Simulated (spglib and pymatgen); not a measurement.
Simulated powder pattern, Co Kα, λ = 1.79026 Å (kinematic, ideal powder, no thermal factors, no anomalous dispersion; the 14 strongest lines at most, above 1 %, up to 2θ = 90°):

```tsv
2θ (°)	I/Imax (%)
17.69	13
18.44	64
19.99	35
35.70	19
40.26	48
40.62	100
52.22	29
52.39	49
52.90	53
53.23	27
64.06	24
64.28	48
69.19	17
79.71	13
```

Question: Pick the candidate that matches the pattern.
A) V2NiS4, C2/m (No. 12), a = 12.1407 Å, b = 3.2326 Å, c = 5.8441 Å, α = γ = 90.00°, β = 116.00°
B) V4NiS8, C2/m (No. 12), a = 11.1763 Å, b = 6.7509 Å, c = 7.9997 Å, α = γ = 90.00°, β = 133.29°
C) V2CoS4, C2/m (No. 12), a = 12.2386 Å, b = 3.2622 Å, c = 5.8119 Å, α = γ = 90.00°, β = 116.63°
D) V6FeNi, Pm-3 (No. 200), a = b = c = 4.6297 Å, α = β = γ = 90.00°

Answer: B, V4NiS8, C2/m (No. 12), a = 11.1763 Å, b = 6.7509 Å, c = 7.9997 Å, α = γ = 90.00°, β = 133.29°

Other candidates: V2NiS4, DFT-relaxed, Materials Project mp-4909; V2CoS4, DFT-relaxed, Materials Project mp-1077935; V6FeNi, DFT-relaxed, Materials Project mp-1216443.

Coordinates from mp-696867 of the Materials Project (computed, not measured). (spglib and pymatgen; tolerance 0.01 Å.)
